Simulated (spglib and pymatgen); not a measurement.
Space group P1 (No. 1); a = 6.1635 Å, b = 6.6226 Å, c = 8.9510 Å, α = 87.45°, β = 89.93°, γ = 89.87°

```
atom  site  symmetry       x       y       z
----  ----  --------  ------  ------  ------
Ba      1a         1  0.4880  0.4023  0.9542
Ba      1a         1  0.0045  0.9945  0.4781
Ba      1a         1  0.9899  0.0321  0.0060
Ba      1a         1  0.4982  0.4304  0.4910
Ba      1a         1  0.9943  0.5079  0.2298
Ba      1a         1  0.4912  0.9215  0.7382
W       1a         1  0.4972  0.9914  0.2407
W       1a         1  0.9903  0.4347  0.7248
O       1a         1  0.4731  0.9916  0.0217
O       1a         1  0.7457  0.6175  0.7296
O       1a         1  0.3410  0.7392  0.2692
O       1a         1  0.2195  0.2239  0.7263
O       1a         1  0.0360  0.4440  0.9441
O       1a         1  0.9451  0.3934  0.5103
O       1a         1  0.7769  0.2106  0.7678
O       1a         1  0.5129  0.0289  0.4565
O       1a         1  0.6600  0.2550  0.2102
O       1a         1  0.2015  0.6434  0.6793
O       1a         1  0.2216  0.1544  0.2399
O       1a         1  0.7791  0.8534  0.2432
```

### Question
Which lines does a powder of this crystal give with Mo Kα radiation (λ = 0.71073 Å)?

### Answer
Simulated powder pattern, Mo Kα, λ = 0.71073 Å (kinematic, ideal powder, no thermal factors, no anomalous dispersion; the 30 strongest lines at most, above 1 %, up to 2θ = 45°):

```csv
2θ (°),I/Imax (%),hkl
6.16,8.3,(010)
7.50,11,(011)
12.33,47,(020)
12.64,49,(112)
12.67,49,(-1 1 2)
13.05,100,(1 1 -2)+(1 -1 2)
13.24,53,(200)
18.12,22,(220)
18.15,25,(2 -2 0)
18.29,29,(004)
18.55,5.7,(221)+(030)
21.38,5.9,(132)
21.41,5.5,(-1 3 2)
21.66,8.1,(024)
22.09,8.9,(1 3 -2)
22.11,7.5,(1 -3 2)
22.58,11,(0 -2 4)
22.64,13,(204)
22.66,11,(-2 0 4)
22.68,10,(312)+(-1 2 4)
22.72,12,(-3 1 2)
22.93,25,(3 -1 2)+(3 1 -2)
25.44,7.0,(224)+(0 -4 1)
25.49,6.5,(-2 2 4)
26.26,8.5,(2 2 -4)
26.27,8.8,(2 -2 4)+(233)
26.67,9.8,(400)
29.36,5.7,(1 1 -6)
34.83,5.4,(1 3 -6)+(1 -3 6)
35.45,6.6,(5 1 -2)+(5 -1 2)
```

Structure: Materials Project mp-1228775, relaxed with DFT. Analysis: spglib and pymatgen, 0.01 Å.
